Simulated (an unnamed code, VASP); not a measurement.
**InBPt2 in two plane-wave programs**

Aim: how closely do two programs agree when they are given the same cell, functional and k mesh? The cell is generated by rule, not measured, and may not be a known phase. The cell is taken from a series of runs on this material, whose earlier steps may have relaxed, scaled, displaced or heated it; both programs get it as it stands.

Main program and level: unnamed code; plane waves, with VASP 6.6.1 beside it; LDA.

The structure was built from a prototype and need not be the compound's stable phase.

### Step 1. The starting structure

The structure is hexagonal, space group P-6m2 (No. 187). Conventional cell: a = 3.066 Å, b = 3.066 Å, c = 6.994 Å, α = 90.00°, β = 90.00°, γ = 120.00°. B has 6 Pt at 2.20 Å nearest. In has 6 Pt at 2.81 Å and 6 In at 3.07 Å nearest. Pt has 3 B at 2.20 Å and 1 Pt at 2.62 Å and 3 In at 2.81 Å nearest. Farther neighbours are not listed.

### Step 2. VASP: zone-centre phonons, LDA

Second derivatives magnify differences that forces hide, and they need a tight electronic threshold.

Lines of VASP's logs that name or quote its potential files are left out.

INCAR

```
SYSTEM = InBPt2
PREC = Accurate
ENCUT = 500
EDIFF = 1E-08
NELM = 120
ISMEAR = 1
SIGMA = 0.2
LREAL = .FALSE.
ALGO = Normal
GGA = CA
NBANDS = 24
LASPH = .TRUE.
LORBIT = 11
LWAVE = .FALSE.
LCHARG = .FALSE.
ISIF = 2
IBRION = 8
GGA_COMPAT = .FALSE.
KPAR = 2
```

POSCAR

```
InBPt2
1.0
    3.0656599256      0.0000000000      0.0000000000
   -1.5328299628      2.6549393749      0.0000000000
    0.0000000000      0.0000000000      6.9942139439
B In Pt
1 1 2
Direct
    0.3333333333      0.6666666667      0.2500000000
    0.6666666667      0.3333333333      0.7500000000
    0.0000000000      0.0000000000      0.0624709867
    0.0000000000      0.0000000000      0.4375290133
```

KPOINTS

```
Automatic mesh
0
Gamma
15 15 6
0 0 0
```

PAW data sets: B, In_d and Pt (LDA family, release 64).

The run is started by

```console
mpirun -np 2 vasp_std
```

The program printed:

```text
[banner, memory and clock lines left out]
running    2 mpi-ranks, on    1 nodes
 distrk:  each k-point on    1 cores,    2 groups
 distr:  one band on    1 cores,    1 groups

 POSCAR found type information on POSCAR B InPt
 POSCAR found :  3 types and       4 ions
 LDA part: xc-table for (Slater(with rela. corr.)+CA(PZ))
 , standard interpolation
 POSCAR, INCAR and KPOINTS ok, starting setup
 FFT: planning ... GRIDC
 FFT: planning ... GRID_SOFT
 FFT: planning ... GRID
 WAVECAR not read
 entering main loop
       N       E                     dE             d eps       ncg     rms          rms(c)
DAV:   1     0.283843421580E+03    0.28384E+03   -0.16846E+04  5208   0.180E+03
DAV:   2    -0.703878404097E+01   -0.29088E+03   -0.27627E+03  5680   0.438E+02
DAV:   3    -0.282463331881E+02   -0.21208E+02   -0.20733E+02  6152   0.111E+02
DAV:   4    -0.287754033917E+02   -0.52907E+00   -0.52811E+00  6120   0.174E+01
DAV:   5    -0.287950428206E+02   -0.19639E-01   -0.19639E-01  7616   0.337E+00    0.210E+01
DAV:   6    -0.269057794786E+02    0.18893E+01   -0.68530E+00  6024   0.198E+01    0.800E+00
DAV:   7    -0.267945570997E+02    0.11122E+00   -0.75460E-01  6376   0.804E+00    0.456E+00
DAV:   8    -0.267570528436E+02    0.37504E-01   -0.58044E-02  6528   0.179E+00    0.952E-01
DAV:   9    -0.267549210429E+02    0.21318E-02   -0.50129E-03  6432   0.608E-01    0.343E-01
DAV:  10    -0.267548075614E+02    0.11348E-03   -0.95472E-04  7248   0.367E-01    0.103E-01
DAV:  11    -0.267548008989E+02    0.66624E-05   -0.50183E-05  7264   0.764E-02    0.226E-02
DAV:  12    -0.267547971500E+02    0.37490E-05   -0.14837E-05  7328   0.529E-02    0.313E-03
DAV:  13    -0.267547970584E+02    0.91534E-07   -0.11557E-06  6072   0.735E-03    0.241E-03
DAV:  14    -0.267547970609E+02   -0.24274E-08   -0.71019E-08  6928   0.217E-03
   1 F= -.26754797E+02 E0= -.26754276E+02  d E =-.156404E-02
 Linear response reoptimize wavefunctions to high precision
DAV:   1    -0.267547970605E+02    0.39063E-09   -0.75685E-09  5504   0.634E-04
DAV:   2    -0.267547970605E+02   -0.76398E-10   -0.39792E-10  3888   0.163E-04
 Linear response DOF=           6
 Linear response progress:
  Degree of freedom:   1/  6
       N       E                     dE             d eps       ncg     rms          rms(c)
RMM:   1    -0.394584978690E-01   -0.39458E-01    0.11142E-02 53300   0.852E-01
RMM:   2    -0.372650573865E-01    0.21934E-02   -0.12699E-03 36624   0.213E-01    0.142E-01
RMM:   3    -0.372858841874E-01   -0.20827E-04   -0.36792E-04 36544   0.114E-01    0.731E-02
RMM:   4    -0.376172543276E-01   -0.33137E-03   -0.38504E-04 36981   0.887E-02    0.885E-03
RMM:   5    -0.375369355835E-01    0.80319E-04   -0.25737E-05 37256   0.403E-02    0.508E-03
RMM:   6    -0.375702973019E-01   -0.33362E-04   -0.53540E-06 37341   0.146E-02    0.135E-03
RMM:   7    -0.375651347643E-01    0.51625E-05   -0.13415E-06 41577   0.600E-03    0.561E-04
RMM:   8    -0.375632374024E-01    0.18974E-05   -0.17390E-07 41755   0.229E-03    0.297E-04
RMM:   9    -0.375632961237E-01   -0.58721E-07    0.32338E-08 43509   0.824E-04    0.600E-05
RMM:  10    -0.375633753060E-01   -0.79182E-07   -0.54410E-09 43224   0.337E-04    0.531E-05
RMM:  11    -0.375633605900E-01    0.14716E-07   -0.13234E-08 42181   0.149E-04    0.439E-05
RMM:  12    -0.375634023498E-01   -0.41760E-07   -0.53376E-09 42169   0.656E-05    0.240E-05
RMM:  13    -0.375634048900E-01   -0.25402E-08   -0.40220E-09 42645   0.340E-05    0.368E-05
 first order change of Fermi-energy  -0.33941E-05
 force on displaced ion       1 direction 1 :  -8.976   0.000   0.000
 Linear response progress:
  Degree of freedom:   2/  6
       N       E                     dE             d eps       ncg     rms          rms(c)
RMM:   1    -0.495118391630E-01   -0.49512E-01    0.57269E-02 17578   0.109E+00
RMM:   2    -0.468680445494E-01    0.26438E-02   -0.18888E-03 11388   0.283E-01    0.232E-01
RMM:   3    -0.468123569138E-01    0.55688E-04   -0.79063E-04 12222   0.170E-01    0.137E-01
RMM:   4    -0.470592934299E-01   -0.24694E-03   -0.46020E-04 12184   0.104E-01    0.390E-02
RMM:   5    -0.470873394355E-01   -0.28046E-04   -0.11008E-04 12321   0.664E-02    0.152E-02
RMM:   6    -0.470384078148E-01    0.48932E-04   -0.16450E-05 11908   0.309E-02    0.437E-03
RMM:   7    -0.470486246383E-01   -0.10217E-04   -0.24028E-06 12636   0.126E-02    0.161E-03
RMM:   8    -0.470433684445E-01    0.52562E-05   -0.67320E-07 12687   0.509E-03    0.741E-04
RMM:   9    -0.470424025354E-01    0.96591E-06   -0.64362E-08 14032   0.207E-03    0.517E-04
RMM:  10    -0.470428837578E-01   -0.48122E-06   -0.73085E-09 12888   0.772E-04    0.871E-05
RMM:  11    -0.470427164023E-01    0.16736E-06   -0.12652E-08 13350   0.339E-04    0.942E-05
RMM:  12    -0.470427330846E-01   -0.16682E-07   -0.22123E-08 14030   0.127E-04    0.239E-05
RMM:  13    -0.470427980471E-01   -0.64963E-07    0.85325E-09 13320   0.611E-05    0.528E-05
RMM:  14    -0.470428010473E-01   -0.30003E-08    0.39215E-09 13290   0.350E-05    0.560E-06
 first order change of Fermi-energy   0.19074E-03
 force on displaced ion       1 direction 3 :   0.000  -0.000  -7.196
 Linear response progress:
  Degree of freedom:   3/  6
       N       E                     dE             d eps       ncg     rms          rms(c)
RMM:   1    -0.223145271021E+00   -0.22315E+00    0.16252E-02 29507   0.471E+00
RMM:   2    -0.227357377755E+00   -0.42121E-02   -0.18957E-02 34959   0.851E-01    0.566E-02
RMM:   3    -0.227321048641E+00    0.36329E-04   -0.16434E-03 38456   0.268E-01    0.260E-02
RMM:   4    -0.227233573264E+00    0.87475E-04   -0.16246E-04 39414   0.937E-02    0.219E-02
RMM:   5    -0.227195721508E+00    0.37852E-04   -0.23851E-05 40106   0.367E-02    0.480E-03
RMM:   6    -0.227176973930E+00    0.18748E-04   -0.49834E-06 41173   0.164E-02    0.252E-03
RMM:   7    -0.227165911597E+00    0.11062E-04   -0.15984E-06 40128   0.742E-03    0.146E-03
RMM:   8    -0.227167887297E+00   -0.19757E-05   -0.30945E-07 41547   0.352E-03    0.639E-04
RMM:   9    -0.227167499888E+00    0.38741E-06   -0.27709E-08 43013   0.166E-03    0.101E-03
RMM:  10    -0.227168609646E+00   -0.11098E-05    0.85320E-08 42283   0.843E-04    0.579E-04
RMM:  11    -0.227168049185E+00    0.56046E-06    0.59934E-08 43467   0.452E-04    0.534E-04
RMM:  12    -0.227167884556E+00    0.16463E-06    0.66614E-08 44328   0.256E-04    0.509E-04
RMM:  13    -0.227167822118E+00    0.62438E-07    0.35009E-08 43883   0.154E-04    0.443E-04
RMM:  14    -0.227167588639E+00    0.23348E-06    0.20003E-08 41211   0.105E-04    0.165E-04
RMM:  15    -0.227167495506E+00    0.93133E-07    0.10502E-08 45486   0.728E-05    0.145E-04
RMM:  16    -0.227167502821E+00   -0.73144E-08    0.42385E-09 42607   0.548E-05    0.107E-04
 first order change of Fermi-energy   0.10325E-05
 force on displaced ion       2 direction 1 :  -2.370   0.000   0.000
 Linear response progress:
  Degree of freedom:   4/  6
       N       E                     dE             d eps       ncg     rms          rms(c)
RMM:   1    -0.258207402620E+00   -0.25821E+00    0.53780E-02  9264   0.495E+00
RMM:   2    -0.260182270379E+00   -0.19749E-02   -0.19576E-02 11242   0.967E-01    0.167E-01
RMM:   3    -0.260264389558E+00   -0.82119E-04   -0.24577E-03 12812   0.325E-01    0.849E-02
RMM:   4    -0.260212594712E+00    0.51795E-04   -0.30388E-04 12329   0.128E-01    0.730E-02
RMM:   5    -0.260155715068E+00    0.56880E-04   -0.11051E-04 12458   0.629E-02    0.202E-02
RMM:   6    -0.260171785616E+00   -0.16071E-04   -0.34242E-05 13588   0.285E-02    0.464E-03
RMM:   7    -0.260190429347E+00   -0.18644E-04   -0.40880E-06 12718   0.130E-02    0.136E-03
RMM:   8    -0.260192757979E+00   -0.23286E-05    0.25498E-06 13585   0.618E-03    0.955E-04
RMM:   9    -0.260195357715E+00   -0.25997E-05    0.14349E-06 13856   0.289E-03    0.190E-04
RMM:  10    -0.260194881571E+00    0.47614E-06    0.25217E-06 13433   0.141E-03    0.201E-04
RMM:  11    -0.260194845541E+00    0.36030E-07    0.21393E-06 13858   0.724E-04    0.351E-05
RMM:  12    -0.260194949701E+00   -0.10416E-06    0.13454E-06 14006   0.393E-04    0.235E-05
RMM:  13    -0.260195008628E+00   -0.58927E-07    0.38407E-07 14120   0.218E-04    0.199E-05
RMM:  14    -0.260194984242E+00    0.24385E-07    0.42953E-07 14024   0.136E-04    0.196E-05
RMM:  15    -0.260195055954E+00   -0.71712E-07    0.15194E-07 13626   0.937E-05    0.255E-05
RMM:  16    -0.260194929393E+00    0.12656E-06    0.83160E-08 12912   0.767E-05    0.151E-05
RMM:  17    -0.260194962725E+00   -0.33331E-07    0.36484E-08 13341   0.569E-05    0.637E-06
RMM:  18    -0.260194953614E+00    0.91112E-08    0.30855E-08 13832   0.464E-05    0.442E-06
 first order change of Fermi-energy  -0.19737E-03
 force on displaced ion       2 direction 3 :   0.000  -0.000 -11.172
 Linear response progress:
  Degree of freedom:   5/  6
       N       E                     dE             d eps       ncg     rms          rms(c)
RMM:   1    -0.245922010220E+00   -0.24592E+00   -0.26327E-01 58075   0.269E+00
RMM:   2    -0.241597470481E+00    0.43245E-02   -0.22503E-02 60703   0.954E-01    0.136E-01
RMM:   3    -0.241503818738E+00    0.93652E-04   -0.23493E-03 57292   0.338E-01    0.818E-02
RMM:   4    -0.241770792978E+00   -0.26697E-03   -0.87339E-04 59307   0.181E-01    0.178E-02
RMM:   5    -0.241781934208E+00   -0.11141E-04   -0.83808E-05 59522   0.746E-02    0.112E-02
RMM:   6    -0.241809549298E+00   -0.27615E-04   -0.11913E-05 59731   0.219E-02    0.257E-03
RMM:   7    -0.241809887716E+00   -0.33842E-06   -0.23226E-06 59259   0.105E-02    0.132E-03
RMM:   8    -0.241805987393E+00    0.39003E-05   -0.40754E-07 62219   0.397E-03    0.101E-03
RMM:   9    -0.241800771902E+00    0.52155E-05   -0.89740E-08 62445   0.168E-03    0.374E-04
RMM:  10    -0.241800213139E+00    0.55876E-06    0.76510E-09 63083   0.649E-04    0.114E-04
RMM:  11    -0.241799780294E+00    0.43285E-06   -0.42841E-08 64086   0.306E-04    0.393E-05
RMM:  12    -0.241799885413E+00   -0.10512E-06   -0.23919E-08 67694   0.155E-04    0.151E-05
RMM:  13    -0.241799918691E+00   -0.33278E-07   -0.20011E-08 67335   0.104E-04    0.441E-06
RMM:  14    -0.241799918716E+00   -0.24939E-10   -0.21384E-08 63798   0.793E-05    0.177E-06
 first order change of Fermi-energy  -0.11978E-04
 force on displaced ion       3 direction 1 :  -4.734   0.000   0.000
 Linear response progress:
  Degree of freedom:   6/  6
       N       E                     dE             d eps       ncg     rms          rms(c)
RMM:   1    -0.293905116358E+00   -0.29391E+00   -0.25469E-01 13035   0.302E+00
RMM:   2    -0.288124333641E+00    0.57808E-02   -0.19207E-02 13372   0.964E-01    0.284E-01
RMM:   3    -0.288121999368E+00    0.23343E-05   -0.37939E-03 12565   0.379E-01    0.148E-01
RMM:   4    -0.288180967442E+00   -0.58968E-04   -0.72958E-04 11820   0.180E-01    0.927E-02
RMM:   5    -0.288282314348E+00   -0.10135E-03   -0.20185E-04 12494   0.916E-02    0.427E-02
RMM:   6    -0.288418344333E+00   -0.13603E-03   -0.53995E-05 13471   0.459E-02    0.156E-02
RMM:   7    -0.288423978323E+00   -0.56340E-05   -0.79584E-06 11436   0.197E-02    0.764E-03
RMM:   8    -0.288422413598E+00    0.15647E-05   -0.25275E-06 13351   0.996E-03    0.354E-03
RMM:   9    -0.288420623714E+00    0.17899E-05   -0.45525E-07 12271   0.446E-03    0.314E-03
RMM:  10    -0.288414285428E+00    0.63383E-05   -0.30034E-07 11959   0.291E-03    0.242E-03
RMM:  11    -0.288418806454E+00   -0.45210E-05   -0.14992E-07 13230   0.164E-03    0.109E-03
RMM:  12    -0.288418665049E+00    0.14141E-06   -0.60721E-08 13774   0.531E-04    0.112E-03
RMM:  13    -0.288418670231E+00   -0.51820E-08   -0.46923E-08 14523   0.262E-04    0.124E-03
 first order change of Fermi-energy  -0.43086E+00
 force on displaced ion       3 direction 3 :  -0.000   0.000 -17.817
 Linear response finished
```

[end of part 1 of 2]

[Lines on the potential files, build, host, timing and source positions are cut from VASP's logs without a mark.]

[Logs are printed without paths, hosts, clocks, repeated set-up lines and the standing remarks that a program may print on its own settings, such as how far it seeks lower states.]

[Hosts, paths, dates, database ids (printed as entryN), source tags and the programs' standing remarks are cut or masked in the printed files.]

[VASP runs that did not converge can be left out without a line of their own.]
